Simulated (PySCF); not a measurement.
Gas-phase reaction: 2 GeH2Cl2 ⇌ GeH3Cl + GeHCl + 2 Cl

Energies from PySCF (xtb for GFN2), thermal terms from the rigid-rotor harmonic-oscillator model, ideal gas at 1 bar. † marks an energy on the PBE0/def2-TZVP geometry and frequencies; other levels use their own. MP2 and CCSD(T) freeze the core. Open shells (unrestricted): Cl (multiplicity 2); the rest are closed-shell singlets. GFN2 has no spin-polarisation term. Spin-orbit splitting is ignored; it lowers the true energy and changes the entropy of Cl. Ge: all electrons, no relativistic terms. GeHCl: computed as isolated molecules; such fragments, hydroxides, amides, oligomers or adducts are transient or little studied in the gas. MP2 isn't extrapolated to the basis-set limit. CCSD(T) isn't extrapolated to the basis-set limit.

```csv
level,"ΔH°(298 K), kJ"
CCSD(T)/def2-TZVPP†,654
GFN2-xTB,[?]
M06-2X/def2-TZVP†,[?]
MP2/def2-SVP†,[?]
MP2/def2-TZVPP†,703
PBE/def2-SVP,[?]
PBE/def2-TZVP†,661
PBE0/def2-QZVP†,664
LDA/def2-TZVP†,773
```

Some entries are withheld; supply them.


- GFN2-xTB, ΔH°(298 K), kJ: 595
- M06-2X/def2-TZVP†, ΔH°(298 K), kJ: 685
- MP2/def2-SVP†, ΔH°(298 K), kJ: 651
- PBE/def2-SVP, ΔH°(298 K), kJ: 662
